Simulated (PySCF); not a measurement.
Highest harmonic wavenumber (cm⁻¹) of eight silicon and germanium compounds: PBE-D3(BJ) beside B3LYP-D3(BJ), computed with PySCF for isolated molecules in the bases named; differences from unrounded values. The eight are the first of their class met in an unordered collection, after screening for sound electronic states; none was chosen by its value. Each level has its own optimised geometry.

```tsv
molecule	basis	B3LYP-D3(BJ)	PBE-D3(BJ)	difference
1-fluorosilolane (C₄H₉FSi), SMILES F[SiH]1CCCC1	def2-SVP	3108	(withheld)	(withheld)
Si(H)(F)(OMe)(NH2) (CH6FNOSi), SMILES CO[SiH](N)F	def2-SVP	3691	3621	-71
Ge(OMe)(SiH3) (CH6GeOSi), SMILES C[O][Ge][SiH3] (connectivity only; charge and spin as stated), neutral, multiplicity 1	def2-SVP	3083	3020	-63
C2H6O2Si2, SMILES C1=CO[SiH2][SiH2]O1	def2-SVP	3210	3136	-73
C3H9NSi2, SMILES N#CCC[SiH2][SiH3]	def2-SVP	3100	3049	-52
C2H8OSi3, SMILES C1[Si@H](O)[Si@H](C=1)[SiH3]	def2-SVP	3867	(withheld)	(withheld)
CH₁₁NOSi₃, SMILES O[Si@H](CN[SiH3])[SiH3]	def2-SVP	3870	(withheld)	(withheld)
CH₆ClFOSi₂, SMILES F[SiH2][Si@@](O)(C)Cl	def2-SVP	3854	3741	-113
```

Q: What belongs in the gaps? (Estimate from the structure and the level; the computed values follow.)

A: 
- CH₁₁NOSi₃, SMILES O[Si@H](CN[SiH3])[SiH3], PBE-D3(BJ): 3759
- CH₁₁NOSi₃, SMILES O[Si@H](CN[SiH3])[SiH3], difference: -112
- C2H8OSi3, SMILES C1[Si@H](O)[Si@H](C=1)[SiH3], PBE-D3(BJ): 3757
- C2H8OSi3, SMILES C1[Si@H](O)[Si@H](C=1)[SiH3], difference: -110
- 1-fluorosilolane (C₄H₉FSi), SMILES F[SiH]1CCCC1, PBE-D3(BJ): 3057
- 1-fluorosilolane (C₄H₉FSi), SMILES F[SiH]1CCCC1, difference: -50

PBE-D3(BJ) lies below B3LYP-D3(BJ) in 8 and above it in 0 of the eight; the mean signed difference is -80 and the largest -113 cm⁻¹.
